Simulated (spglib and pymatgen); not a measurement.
**PrNiAs in P6₃/mmc**

Space group P6₃/mmc (No. 194); a = 4.1169 Å, b = 4.1169 Å, c = 16.3465 Å, α = 90.00°, β = 90.00°, γ = 120.00°

| atom | site | symmetry | x | y | z |
|---|---|---|---|---|---|
| Pr | 2b | -6m2 | 0.0000 | 0.0000 | 0.2500 |
| Pr | 2a | -3m. | 0.0000 | 0.0000 | 0.0000 |
| Ni | 4f | 3m. | 0.3333 | 0.6667 | 0.1259 |
| As | 4f | 3m. | 0.6667 | 0.3333 | 0.1241 |

List all atoms of the conventional cell.

12 atoms, in fractional coordinates:

| atom | x | y | z |
|---|---|---|---|
| Pr | 0.0000 | 0.0000 | 0.2500 |
| Pr | 0.0000 | 0.0000 | 0.7500 |
| Pr | 0.0000 | 0.0000 | 0.0000 |
| Pr | 0.0000 | 0.0000 | 0.5000 |
| Ni | 0.3333 | 0.6667 | 0.1259 |
| Ni | 0.3333 | 0.6667 | 0.3741 |
| Ni | 0.6667 | 0.3333 | 0.6259 |
| Ni | 0.6667 | 0.3333 | 0.8741 |
| As | 0.3333 | 0.6667 | 0.6241 |
| As | 0.3333 | 0.6667 | 0.8759 |
| As | 0.6667 | 0.3333 | 0.1241 |
| As | 0.6667 | 0.3333 | 0.3759 |

The structure is the DFT-relaxed one (GGA, GGA+U or r2SCAN) of Materials Project entry mp-1209365. Analysis: spglib and pymatgen, 0.01 Å.
